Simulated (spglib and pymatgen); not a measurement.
Space group P4/mmm (No. 123); a = b = 3.2798 Å, c = 11.4550 Å, α = β = γ = 90.00°

| atom | site | symmetry | x | y | z |
|---|---|---|---|---|---|
| Ti | 2h | 4mm | 0.5000 | 0.5000 | 0.1378 |
| Ti | 1b | 4/mmm | 0.0000 | 0.0000 | 0.5000 |
| Pd | 2g | 4mm | 0.0000 | 0.0000 | 0.2423 |
| Pd | 2h | 4mm | 0.5000 | 0.5000 | 0.3804 |
| Pd | 1a | 4/mmm | 0.0000 | 0.0000 | 0.0000 |

List all atoms of the conventional cell.

8 atoms, in fractional coordinates:

```tsv
atom	x	y	z
Ti	0.5000	0.5000	0.1378
Ti	0.5000	0.5000	0.8622
Ti	0.0000	0.0000	0.5000
Pd	0.0000	0.0000	0.2423
Pd	0.0000	0.0000	0.7577
Pd	0.5000	0.5000	0.3804
Pd	0.5000	0.5000	0.6196
Pd	0.0000	0.0000	0.0000
```

Structure: Materials Project mp-570199, relaxed with DFT. (spglib and pymatgen; tolerance 0.01 Å.)
